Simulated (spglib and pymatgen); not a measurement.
MnSeO$_{4}$ in Cmcm

Space group Cmcm (No. 63); a = 5.5598 Å, b = 8.3772 Å, c = 6.7801 Å, α = β = γ = 90.00°

```csv
atom,site,symmetry,x,y,z
Mn,4a,2/m..,0.0000,0.0000,0.0000
Se,4c,m2m,0.0000,0.3524,0.2500
O,8f,m..,0.0000,0.2460,0.0474
O,8g,..m,0.2451,0.4695,0.2500
```

Q: Do the factor-group analysis of the Γ-point phonons.

A: Point group mmm, 12 atoms in the primitive cell, 36 modes. Γ = 5Ag + 4B1g + 2B2g + 4B3g + 3Au + 6B1u + 7B2u + 5B3u. Acoustic: B1u + B2u + B3u. IR active: 5B1u + 6B2u + 4B3u. Raman active: 5Ag + 4B1g + 2B2g + 4B3g. Silent: 3Au. (Labels as in phonopy's character tables, standard setting.)

Coordinates from mp-555327 of the Materials Project (computed, not measured). Analysis: spglib and pymatgen, 0.01 Å.
